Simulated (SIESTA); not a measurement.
Input and output of a relaxation of cell and atoms for Li2S (P1, 3 atoms in the cell) (SIESTA).

Method: GGA PBE, numerical atomic orbitals TZP, PseudoDojo PBE standard norm-conserving potentials (rewritten from UPF to PSML) run with SIESTA 5.4.2.

```xyz
3
Lattice="0.0000 2.8600 2.8600 2.8600 0.0000 2.8600 2.8600 2.8600 0.0000" Properties=species:S:1:pos:R:3 pbc="T T T"
Li     1.3577     1.4539     1.3321
Li     4.2561     4.1764     4.2643
S      0.1062     0.0897     0.1237
```

Reference input (self-consistent single point, DFT, GGA PBE, numerical atomic orbitals TZP, PseudoDojo PBE standard norm-conserving potentials (rewritten from UPF to PSML)): XC.functional = GGA; XC.authors = PBE; potentials = PseudoDojo PBE standard; PAO.BasisSize = TZP; PAO.EnergyShift = 0.01 Ry; MeshCutoff = 300 Ry; kgrid.MonkhorstPack = 5 5 5; OccupationFunction = FD; ElectronicTemperature = 20 meV; PAO.Polarization.NonPerturbative = true; MaxSCFIterations = 150; SCF.Mixer.Method = Broyden. This run's input differs from it in these lines:

```diff
@@ -43,2 +43,7 @@
 Diag.ParallelOverK           true
+MD.TypeOfRun                 CG
+MD.Steps                     40
+MD.MaxForceTol               0.02 eV/Ang
+MD.VariableCell              true
+MD.MaxStressTol              0.05 GPa
 WriteForces                  true
```

The program printed (abridged):

```
        iscf     Eharris(eV)        E_KS(eV)     FreeEng(eV)     dDmax    Ef(eV) dHmax(eV)
   scf:    1     -691.357956     -694.821051     -694.821051  1.041816 -6.440303  0.886469
   scf:    2     -694.847424     -694.834626     -694.834626  0.006523 -6.474677  0.712609
   scf:    3     -694.867938     -694.858317     -694.858317  0.029277 -6.630339  0.084082
   scf:    4     -694.859105     -694.858722     -694.858722  0.005392 -6.650713  0.051879
   scf:    5     -694.859241     -694.859011     -694.859011  0.010824 -6.689817  0.011911
   [... 7 lines left out ...]
   scf:   13     -694.859051     -694.859051     -694.859051  0.000027 -6.680697  0.001959
   scf:   14     -694.859051     -694.859051     -694.859051  0.000019 -6.680335  0.001463
   scf:   15     -694.859051     -694.859051     -694.859051  0.000013 -6.680094  0.001133
   scf:   16     -694.859051     -694.859051     -694.859051  0.000009 -6.679934  0.000913
SCF Convergence by DM+H criterion
max |DM_out - DM_in|         :     0.0000092030
max |H_out - H_in|      (eV) :     0.0009130449
SCF cycle converged after 16 iterations

Using DM_out to compute the final energy and forces

siesta: E_KS(eV) =             -694.8591

siesta: E_KS - E_eggbox =      -694.8591

siesta: Atomic forces (eV/Ang):
     1    0.548922    0.313221    0.632779
     2    0.078941    0.428886    0.079319
     3   -0.628366   -0.742822   -0.713177
   Tot   -0.000503   -0.000715   -0.001080
   Max    0.742822
   Res    0.521914    sqrt( Sum f_i^2 / 3N )
   Max    0.742822    constrained

Stress tensor Voigt[x,y,z,yz,xz,xy] (kbar):      -14.20      -18.17      -12.80      -14.49       -7.56      -14.48
(Free)E + p*V (eV/cell)     -694.4194
Target enthalpy (eV/cell)     -694.8591

   [... lines left out ...]
siesta: Pressure (static):         15.05646176  kBar
siesta: Pressure (total):         15.05646176  kBar
No target stress found, assuming hydrostatic MD.TargetPressure.
Target stress (kBar)
outcell: Cell volume (Ang**3)        :     46.5899
        iscf     Eharris(eV)        E_KS(eV)     FreeEng(eV)     dDmax    Ef(eV) dHmax(eV)
siesta: Pressure (static):          0.22616939  kBar
siesta: Pressure (total):          0.22616939  kBar
outcell: Cell volume (Ang**3)        :     46.5899
siesta: FreeEng =      -695.036670
   [... lines left out ...]
siesta:    -0.000155    0.000147   -0.000270
siesta:     0.000147   -0.000111    0.000108
siesta:    -0.000270    0.000108   -0.000157

siesta: Cell volume =         46.589943 Ang**3

siesta: Pressure (static):
siesta:                Solid            Molecule  Units
siesta:           0.00000154         -0.00000145  Ry/Bohr**3
siesta:           0.00014116         -0.00013358  eV/Ang**3
siesta:           0.22616939         -0.21401462  kBar
```

The run converged. 

Summary of the result:
- Free energy E − TS = -695.0367 eV
- Top of the valence band (on the code's own zero) = -8.30 eV
- Gap on the k-point mesh = 3.76 eV
- Pressure = 0.02 GPa
- Largest force (vector length) = 0.011 eV/Å
- Final cell = a = 4.0423 Å, b = 4.0389 Å, c = 4.0428 Å, α = 59.92°, β = 59.94°, γ = 59.91°
- Final volume per atom = 15.53 Å³
- Relaxation steps = 16

The starting cell has typed, rounded lattice constants, without a prior relaxation at this level. Its atoms were displaced at random from the sites of space group no. 225. Values carry the incompleteness of an atom-centred basis.

Cost on one core of a shared machine: roughly 3 min.
